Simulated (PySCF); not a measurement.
Gas-phase reaction: TiCl₄.H₂O + 2 HO₂ = TiCl₂(OH)₂ + 2 HCl + O₃

Computed with PySCF and rigid-rotor harmonic-oscillator thermochemistry at 1 bar. † marks an energy on the PBE0/def2-TZVP geometry and frequencies; other levels use their own. MP2 freezes the core. Open shells (unrestricted): HO₂ (multiplicity 2); the rest are closed-shell singlets. B3LYP is the form with VWN-RPA correlation. Adducts (TiCl₄.H₂O) have no counterpoise correction, and HF, PBE, BLYP, B3LYP and PBE0 lack dispersion. TiCl₄.H₂O, TiCl₂(OH)₂: computed as isolated molecules; such fragments, hydroxides, amides, oligomers or adducts are transient or little studied in the gas. MP2 isn't extrapolated to the basis-set limit. Strong static correlation: O₃.

| level | ΔH°(298 K), kJ |
|---|---|
| B3LYP/def2-TZVP† | -35 |
| BLYP/def2-TZVP† | [?] |
| HF/def2-TZVP† | [?] |
| MP2/def2-TZVPP† | -133 |
| PBE/def2-TZVP† | [?] |
| PBE0/def2-TZVP | -14 |
| ωB97M-V/def2-TZVP† | [?] |
| ωB97X-V/def2-TZVP† | -17 |

Some entries are withheld; supply them.


- BLYP/def2-TZVP†, ΔH°(298 K), kJ: -78
- HF/def2-TZVP†, ΔH°(298 K), kJ: 179
- PBE/def2-TZVP†, ΔH°(298 K), kJ: -69
- ωB97M-V/def2-TZVP†, ΔH°(298 K), kJ: -14
